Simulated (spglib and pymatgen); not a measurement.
## La10Al5Br4 in I4/mcm

Space group I4/mcm (No. 140); a = 8.2791 Å, b = 8.2791 Å, c = 33.3641 Å, α = 90.00°, β = 90.00°, γ = 90.00°

| atom | site | symmetry | x | y | z |
|---|---|---|---|---|---|
| La | 8f | 4.. | 0.0000 | 0.0000 | 0.1522 |
| La | 16l | ..m | 0.3281 | 0.1719 | 0.0715 |
| La | 16l | ..m | 0.3317 | 0.1683 | 0.2035 |
| Al | 16l | ..m | 0.1191 | 0.3809 | 0.1349 |
| Al | 4a | 422 | 0.0000 | 0.0000 | 0.2500 |
| Br | 8h | m.2m | 0.1422 | 0.3578 | 0.0000 |
| Br | 8f | 4.. | 0.0000 | 0.0000 | 0.0559 |

**Question.** Decompose the zone-centre vibrations into irreducible representations and say which are IR or Raman active.

**Answer.** Point group 4/mmm, 38 atoms in the primitive cell, 114 modes. Γ = 9A1g + 7A2g + 4B1g + 7B2g + 15Eg + 5A1u + 10A2u + 7B1u + 3B2u + 16Eu. Acoustic: A2u + Eu. IR active: 9A2u + 15Eu. Raman active: 9A1g + 4B1g + 7B2g + 15Eg. Silent: 7A2g + 5A1u + 7B1u + 3B2u. (Labels as in phonopy's character tables, standard setting.)

Structure: Materials Project mp-569477, relaxed with DFT. By spglib and pymatgen, symprec 0.01 Å.
